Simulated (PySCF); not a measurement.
Calculation: PBE-D3(BJ)/def2-TZVP // PBE-D3(BJ)/def2-SVP in PySCF. All species are isolated molecules in the gas phase. One relaxed conformer stands for a flexible species; it need not be the lowest. 

Reference species: [Sc(N(CH3)2)2(Br)] (neutral, multiplicity 1).

```yaml
LUMO: -2.49 eV
charge on the central atom (meta-Löwdin): 1.05 e
coordination_number: 5
HOMO–LUMO gap: 2.61 eV
```

Changed species: [Sc(Br)3] (3 of 3 N(CH3)2 replaced by Br; the reference has 1 of 3 N(CH3)2 replaced by Br).

Q: Give the shifts of the LUMO, charge on the central atom (meta-Löwdin), coordination number and HOMO–LUMO gap.

A: the LUMO falls by 1.74 eV, to -4.23 eV; the charge on the central atom (meta-Löwdin) rises by 0.07 e, to 1.12 e; the coordination number falls by 2, to 3; the HOMO–LUMO gap rises by 0.49 eV, to 3.10 eV.
